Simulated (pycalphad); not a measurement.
# Effect of W content in Al-W

Computed with pycalphad from the COST 507 light-alloy database (1999), at 1 atm. The database dates from 1999; later assessments differ in places, in temperatures and in the compounds included. Phase fractions are per mole of atoms.

| alloy | liquidus (K) | first solid | solidus (K) | phases at 650 K |
|---|---|---|---|---|
| Al-3.7W (at.%) | 1490 | AL4W | 934 | fcc 0.52, AL12W 0.48 |
| Al-7.4W (at.%) | [?] | AL4W | 934 | [?] |
| Al-11.1W (at.%) | 1596 | AL4W | 969 | AL12W 0.62, AL5W 0.38 |
| Al-14.8W (at.%) | 1628 | AL77W23 | 969 | AL5W 0.79, AL12W 0.21 |

What belongs in the gaps?


- Al-7.4W (at.%), liquidus (K): 1564
- Al-7.4W (at.%), phases at 650 K: AL12W 0.96, fcc 0.04

Database names, with the compositions (at.%) that they take in these runs: AL4W: Al 80 W 20; AL5W: Al 83 W 17; AL12W: Al 92 W 8.
